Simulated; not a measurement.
Bond stretch in AsH, triplet.

Calculation: FIC MRCISD+Q on CASSCF(6,5)/cc-pVDZ, cores with 3d frozen run with an electronic-structure code.

The batch members p0 to p22 hold the bond at 1.15, 1.22, 1.30, 1.36, 1.44, 1.47, 1.53, 1.60, 1.62, 1.69, 1.76, 1.91, 2.08, 2.29, 2.54, 2.73, 3.05, 3.37, 3.79, 4.16, 4.57, 5.34, 6.12 Å.

Input:

Input for the program:
```yaml
# input.yaml
basis:
  gaussian: { orbitals: cc-pvdz }
correlation:
  method: fic_mrcisd_q
  electrons: outside_noble_gas
  active_space:
    shells:
      - { l: s, shell: 4, species: As }
      - { l: p, shell: 4, species: As }
      - { l: s, shell: 1, species: H }
    window: { electrons: 6, orbitals: 5 }
scf:
  omitted_lower_state_checks: [cluster_reference, increment]
batch:
  members: [p0.yaml, p1.yaml, p2.yaml, p3.yaml, p4.yaml, p5.yaml, p6.yaml, p7.yaml, p8.yaml, p9.yaml, p10.yaml, p11.yaml, p12.yaml, p13.yaml, p14.yaml, p15.yaml, p16.yaml, p17.yaml, p18.yaml, p19.yaml, p20.yaml, p21.yaml, p22.yaml]

# p11.yaml, one of the 23 members of this batch
crystal:
  periodic: [false, false, false]
  atoms:
    - { symbol: As, position_ang: [0.0, 0.0, 0.0] }
    - { symbol: H, position_ang: [0.0, 0.0, 1.91] }
total_charge: 0
magnetization:
  spin_polarized: false
  initial_magnetization: 2
```

Lines of the output on each member:

```
Member 0: Total energy: -60810.32110046 eV, -2234.7380817258 hartree
Member 0: Checks for a lower state left out: starts, cluster_reference, orbital_swaps, neighbouring_geometries, increment
Member 3: Total energy: -60812.48091580 eV, -2234.8174534758 hartree
Member 3: Checks for a lower state left out: starts, cluster_reference, orbital_swaps, neighbouring_geometries, increment
Member 1: Total energy: -60811.35261204 eV, -2234.7759890771 hartree
Member 1: Checks for a lower state left out: starts, cluster_reference, orbital_swaps, neighbouring_geometries, increment
Member 4: Total energy: -60812.75456919 eV, -2234.8275100523 hartree
Member 4: Checks for a lower state left out: starts, cluster_reference, orbital_swaps, neighbouring_geometries, increment
Member 2: Total energy: -60812.11951326 eV, -2234.8041721771 hartree
Member 2: Checks for a lower state left out: starts, cluster_reference, orbital_swaps, neighbouring_geometries, increment
Member 6: Total energy: -60812.85826746 eV, -2234.8313208933 hartree
Member 6: Checks for a lower state left out: starts, cluster_reference, orbital_swaps, neighbouring_geometries, increment
Member 5: Total energy: -60812.80936014 eV, -2234.8295235826 hartree
Member 5: Checks for a lower state left out: starts, cluster_reference, orbital_swaps, neighbouring_geometries, increment
Member 7: Total energy: -60812.83514384 eV, -2234.8304711160 hartree
Member 7: Checks for a lower state left out: starts, cluster_reference, orbital_swaps, neighbouring_geometries, increment
Member 11: Total energy: -60812.21208042 eV, -2234.8075739577 hartree
Member 11: Checks for a lower state left out: starts, cluster_reference, orbital_swaps, neighbouring_geometries, increment
Member 10: Total energy: -60812.57819728 eV, -2234.8210285042 hartree
Member 10: Checks for a lower state left out: starts, cluster_reference, orbital_swaps, neighbouring_geometries, increment
Member 9: Total energy: -60812.71640846 eV, -2234.8261076711 hartree
Member 9: Checks for a lower state left out: starts, cluster_reference, orbital_swaps, neighbouring_geometries, increment
Member 8: Total energy: -60812.81611373 eV, -2234.8297717721 hartree
Member 8: Checks for a lower state left out: starts, cluster_reference, orbital_swaps, neighbouring_geometries, increment
Member 12: Total energy: -60811.76879626 eV, -2234.7912835653 hartree
Member 12: Checks for a lower state left out: starts, cluster_reference, orbital_swaps, neighbouring_geometries, increment
Member 14: Total energy: -60810.84739630 eV, -2234.7574227413 hartree
Member 14: Checks for a lower state left out: starts, cluster_reference, orbital_swaps, neighbouring_geometries, increment
Member 13: Total energy: -60811.27846724 eV, -2234.7732643059 hartree
Member 13: Checks for a lower state left out: starts, cluster_reference, orbital_swaps, neighbouring_geometries, increment
Member 17: Total energy: -60810.36540600 eV, -2234.7397099242 hartree
Member 17: Checks for a lower state left out: starts, cluster_reference, orbital_swaps, increment
Member 16: Total energy: -60810.44349772 eV, -2234.7425797420 hartree
Member 16: Checks for a lower state left out: starts, cluster_reference, orbital_swaps, increment
Member 18: Total energy: -60810.32888804 eV, -2234.7383679142 hartree
Member 18: Checks for a lower state left out: starts, cluster_reference, orbital_swaps, increment
Member 15: Total energy: -60810.63521679 eV, -2234.7496252882 hartree
Member 15: Checks for a lower state left out: starts, cluster_reference, orbital_swaps, neighbouring_geometries, increment
Member 19: Total energy: -60810.31819604 eV, -2234.7379749904 hartree
Member 19: Checks for a lower state left out: starts, cluster_reference, orbital_swaps, increment
Member 20: Total energy: -60810.31382545 eV, -2234.7378143743 hartree
Member 20: Checks for a lower state left out: starts, cluster_reference, orbital_swaps, increment
Member 21: Total energy: -60810.31150370 eV, -2234.7377290515 hartree
Member 21: Checks for a lower state left out: starts, cluster_reference, orbital_swaps, increment
Member 22: Total energy: -60810.31108385 eV, -2234.7377136221 hartree
Member 22: Checks for a lower state left out: starts, cluster_reference, orbital_swaps, increment
```
